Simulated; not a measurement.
CH4B, SMILES `[BH-]C` (singlet; the order of the spin states depends on the level) (charge -1, multiplicity 1). This singlet lies 0.25 eV below the relaxed triplet at the level frozen-core CCSD(T)/aug-cc-pVTZ // PBE0-D3(BJ)/def2-TZVPD; other levels give the other order.

The numbers are results of frozen-core CCSD(T)/aug-cc-pVTZ // PBE0-D3(BJ)/def2-TZVPD, not measurements.

Input for the program:
```yaml
crystal:
  periodic: [false, false, false]
  atoms:
    - { symbol: B, position_ang: [1.062734, -0.615617, -0.130834] }
    - { symbol: C, position_ang: [-0.436569, -0.071172, -0.04406] }
    - { symbol: H, position_ang: [1.775786, 0.346494, 0.189881] }
    - { symbol: H, position_ang: [-0.541875, 0.81411, -0.702784] }
    - { symbol: H, position_ang: [-1.236415, -0.772016, -0.296433] }
    - { symbol: H, position_ang: [-0.623662, 0.298201, 0.984229] }
basis:
  gaussian: { orbitals: aug-cc-pVTZ }
correlation:
  method: ccsd_t
total_charge: -1
```

Output:

```
Functional definition: HF
1027 factors; integrals over basis functions are off by at most 9.7e-4 eV
mean field evaluation 1: about -1761.3262 eV, gradient 1.6e1 eV
mean field evaluation 2: about -1761.3262 eV, gradient 1.6e1 eV
mean field evaluation 4: about -1762.7051 eV, gradient 1.7e0 eV
mean field evaluation 8: about -1762.7356 eV, gradient 1.0e-2 eV
mean field evaluation 16: about -1762.7052 eV, gradient 1.7e0 eV
mean field evaluation 32: about -1760.9592 eV, gradient 1.3e1 eV
mean field evaluation 64: about -1759.3380 eV, gradient 2.1e-3 eV
mean field -1762.73563797 eV, -64.7793398704 hartree, gradient 2.7e-6 eV, S^2 0.000000; 4 other end points of the search recorded, 0 dependent functions left out; unrestricted orbitals would lower it
determinant -1762.73563797 eV, -64.7793398704 hartree, with singles and doubles -1772.03717964 eV, -65.1211652217 hartree
determinant -1759.33798914 eV, -64.6544785786 hartree, with singles and doubles -1768.73993314 eV, -64.9999936480 hartree
2 core orbitals not correlated
reference -1762.73563797 eV, -64.7793398704 hartree; 6, 6 occupied and 176, 176 virtual orbitals, 1027 factors
second order -8.27007132 eV of doubles, -0.00000000 eV of singles
cycle   1  -9.07053524 eV  change   -6.5e-1 eV  update   3.4e-2
cycle   2  -9.09111106 eV  change   -2.1e-2 eV  update   1.3e-2
cycle   3  -9.09581799 eV  change   -4.7e-3 eV  update   7.7e-3
cycle   4  -9.09633597 eV  change   -5.2e-4 eV  update   4.1e-3
cycle   5  -9.09667050 eV  change   -3.3e-4 eV  update   2.9e-3
cycle   6  -9.09743387 eV  change   -7.6e-4 eV  update   1.6e-3
cycle   7  -9.09739445 eV  change    3.9e-5 eV  update   6.8e-4
cycle   8  -9.09737055 eV  change    2.4e-5 eV  update   3.2e-4
cycle   9  -9.09737122 eV  change   -6.7e-7 eV  update   1.5e-4
cycle  10  -9.09733910 eV  change    3.2e-5 eV  update   7.5e-5
cycle  11  -9.09730419 eV  change    3.5e-5 eV  update   4.5e-5
cycle  12  -9.09730804 eV  change   -3.9e-6 eV  update   2.6e-5
cycle  13  -9.09731151 eV  change   -3.5e-6 eV  update   1.5e-5
perturbative correction -0.38079150 eV, -0.0139938296 hartree
Total energy: -1772.21374099 eV, -65.1276537317 hartree
```
